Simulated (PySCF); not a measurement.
C4H14AlN, triplet, geometry from GFN2-xTB (such geometries of metal compounds can be far from the true shape) (a higher spin typed on purpose: for a closed-shell molecule this is an excited state) (in this run its highest filled SCF level lies above zero, so its values depend strongly on the basis, on diffuse functions most of all). Base run: DF-PBE/STO-3G in PySCF.

PySCF was given this input:
```python
from pyscf import gto, scf, dft

mol = gto.Mole()
mol.atom = '''
    Al    1.26522483   -0.09768023    1.35069104
    H     0.96269110   -1.68363731    1.24854830
    H     2.76599797   -0.44413377    0.62153364
    H     2.33581031    1.11430550    0.53148215
    C    -1.98319908   -0.40032117    0.86784726
    C    -1.16589855   -0.69906139   -0.37784145
    N     0.03266084    0.13266517   -0.48253855
    C     0.85102880   -0.35309999   -1.58008628
    C    -0.31110275    1.52771331   -0.69875170
    H    -1.30145698   -0.36783149    1.72463916
    H    -2.50903594    0.54848592    0.79559903
    H    -2.71631998   -1.18700835    1.02406371
    H    -0.82274197   -1.73413215   -0.32102100
    H    -1.78476675   -0.58776105   -1.28214376
    H     1.19461224   -1.35863238   -1.34003334
    H     1.72395345    0.28686064   -1.68980496
    H     0.29735809   -0.37478621   -2.52589938
    H    -0.92675759    1.66126393   -1.59591760
    H    -0.84740729    1.91202951    0.16711028
    H     0.60654401    2.10477956   -0.80637713
'''
mol.basis = 'sto-3g'
mol.spin = 2
mol.verbose = 4
mol.build()

mf = dft.UKS(mol)
mf.xc = 'pbe'
mf = mf.density_fit(auxbasis='def2-universal-jkfit')
mf.kernel()
```

Each row names what was changed in the base input (with any setting that the change needs).

```json
[
 {"change": "base", "basis functions": "48", "E (Eh)": "-451.80312", "HOMO (eV)": "1.79", "dipole (D)": "4.14", "core-seconds (rough)": "20"},
 {"change": "basis = pcseg-0", "basis functions": "?", "E (Eh)": "?", "HOMO (eV)": "?", "dipole (D)": "?", "core-seconds (rough)": "30"},
 {"change": "basis = 6-31G*", "basis functions": "116", "E (Eh)": "-457.40561", "HOMO (eV)": "-3.09", "dipole (D)": "4.87", "core-seconds (rough)": "40"},
 {"change": "basis = def2-SV(P)", "basis functions": "116", "E (Eh)": "-457.16577", "HOMO (eV)": "-3.18", "dipole (D)": "4.79", "core-seconds (rough)": "40"},
 {"change": "basis = 6-31+G*", "basis functions": "140", "E (Eh)": "-457.41392", "HOMO (eV)": "-3.26", "dipole (D)": "4.59", "core-seconds (rough)": "60"},
 {"change": "basis = pc-1", "basis functions": "158", "E (Eh)": "?", "HOMO (eV)": "-3.28", "dipole (D)": "?", "core-seconds (rough)": "50"},
 {"change": "basis = pcseg-1", "basis functions": "158", "E (Eh)": "-457.38356", "HOMO (eV)": "-3.27", "dipole (D)": "4.72", "core-seconds (rough)": "60"},
 {"change": "basis = 6-31G**", "basis functions": "158", "E (Eh)": "-457.42251", "HOMO (eV)": "-3.09", "dipole (D)": "4.84", "core-seconds (rough)": "40"},
 {"change": "basis = cc-pV(D+d)Z", "basis functions": "?", "E (Eh)": "?", "HOMO (eV)": "-3.18", "dipole (D)": "?", "core-seconds (rough)": "60"},
 {"change": "basis = 6-311G**", "basis functions": "200", "E (Eh)": "-457.49517", "HOMO (eV)": "-3.28", "dipole (D)": "4.67", "core-seconds (rough)": "70"},
 {"change": "basis = def2-SVPD", "basis functions": "?", "E (Eh)": "?", "HOMO (eV)": "?", "dipole (D)": "4.52", "core-seconds (rough)": "80"},
 {"change": "basis = 6-311++G**", "basis functions": "238", "E (Eh)": "-457.49743", "HOMO (eV)": "-3.34", "dipole (D)": "4.52", "core-seconds (rough)": "90"},
 {"change": "basis = 6-311+G(2d,p)", "basis functions": "254", "E (Eh)": "-457.50206", "HOMO (eV)": "-3.32", "dipole (D)": "4.52", "core-seconds (rough)": "100"}
]
```

Task: Complete the blanks.

Result: 
- basis = pcseg-0, basis functions: 86
- basis = pcseg-0, E (Eh): -456.60063
- basis = pcseg-0, HOMO (eV): -3.19
- basis = pcseg-0, dipole (D): 5.41
- basis = pc-1, E (Eh): -457.39664
- basis = pc-1, dipole (D): 4.69
- basis = cc-pV(D+d)Z, basis functions: 163
- basis = cc-pV(D+d)Z, E (Eh): -457.43455
- basis = cc-pV(D+d)Z, dipole (D): 4.65
- basis = def2-SVPD, basis functions: 236
- basis = def2-SVPD, E (Eh): -457.21571
- basis = def2-SVPD, HOMO (eV): -3.29

Totals compare only among sets that treat the same electrons; sets with core potentials leave the core out.

Open shells are given as the SCF converged; they aren't shown to be the lowest states, and a large step between rows can be another state.
